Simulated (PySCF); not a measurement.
Gas-phase reaction: 4 AlCl2NH2 = 4 AlHCl2 + N2 + 2 NH2

Energies from PySCF (xtb for GFN2), thermal terms from the rigid-rotor harmonic-oscillator model, ideal gas at 1 bar. † marks an energy on the PBE0/def2-TZVP geometry and frequencies; other levels use their own. CCSD(T) freezes the core. 6-31G* has spherical d functions here. Open shells (unrestricted): NH2 (multiplicity 2); the rest are closed-shell singlets. GFN2 has no spin-polarisation term. B3LYP is the form with VWN-RPA correlation. AlCl2NH2, AlHCl2: computed as isolated molecules; such fragments, hydroxides, amides, oligomers or adducts are transient or little studied in the gas. CCSD(T) isn't extrapolated to the basis-set limit.

| level | ΔH°(298 K), kJ |
|---|---|
| B3LYP/def2-TZVP† | 838 |
| BLYP/def2-TZVP† | 802 |
| CCSD(T)/def2-SVP† | 782 |
| CCSD(T)/def2-TZVPP† | 865 |
| GFN2-xTB | 987 |
| HF/6-31G* | 589 |
| PBE/def2-TZVP† | … |
| PBE0/def2-QZVP† | … |
| r2SCAN/def2-TZVP† | 893 |
| ωB97M-V/def2-TZVP† | … |
| ωB97X-V/def2-TZVP† | … |

Task: Complete the blanks.

Result: 
- PBE/def2-TZVP†, ΔH°(298 K), kJ: 876
- PBE0/def2-QZVP†, ΔH°(298 K), kJ: 900
- ωB97M-V/def2-TZVP†, ΔH°(298 K), kJ: 892
- ωB97X-V/def2-TZVP†, ΔH°(298 K), kJ: 882
